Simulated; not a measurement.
# Volume per atom (Å³) in related cells

A. P2O5 (R3c)
B. P2O5 (Fdd2)

Plane-wave PAW calculations with the program, its default PAW set. Each column's cells are at rest at that level. No structure search was made; lower ones may exist. Larger cells are relaxed from a start prepared with the learned potential CHGNet, on a coarser mesh till forces fall under 0.03 eV/Å, which some starts already meet.

| cell | PBE+D3(BJ) |
|---|---|
| A | 14.53 |
| B | 12.74 |

With PBE+D3(BJ) the value of A exceeds that of B by 1.79 Å³.
